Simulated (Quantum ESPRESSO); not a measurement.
```xyz
10
Lattice="0.0000 5.4390 5.4390 5.4390 0.0000 5.4390 5.4390 5.4390 0.0000" Properties=species:S:1:pos:R:3 pbc="T T T"
Cs     8.1585     8.1585     8.1585
Cs     2.7195     2.7195     2.7195
Al     0.0000     0.0000     0.0000
In     5.4390     5.4390     5.4390
Cl     2.3609     5.4390     5.4390
Cl     8.5171     5.4390     5.4390
Cl     5.4390     2.3609     5.4390
Cl     5.4390     8.5171     5.4390
Cl     5.4390     5.4390     2.3609
Cl     5.4390     5.4390     8.5171
```
The cell comes from the Materials Project (a computed structure). It is Cs2AlInCl6 in Fm-3m; whether this form has been observed was not checked. Stability against distortions was not tested.

A lattice sum over point charges, one formal value an element (Cs +1, Al +3, In +1, Cl -1), with no Sternheimer factor, costs far less than a self-consistent run. Taken along the main axis of each site's self-consistent tensor, it gives:

```
site                          V along that axis, point charges (a.u.)
----------------------------  ---------------------------------------
Cl (atoms 5, 6, 7, 8, 9, 10)                                    0.057
```

Q: How do the values of PBE PAW (JTH datasets; density from pw.x of a modified build of Quantum ESPRESSO, gradients reconstructed from it by a script) compare?

A: 
```csv
site,"Vzz, PAW (a.u.)",PAW over point charges
Cl,1.260,22
```
  Cores are frozen. Against all-electron runs on small test molecules, this scheme's |Vzz| missed by −3 to −9 % on Cl.
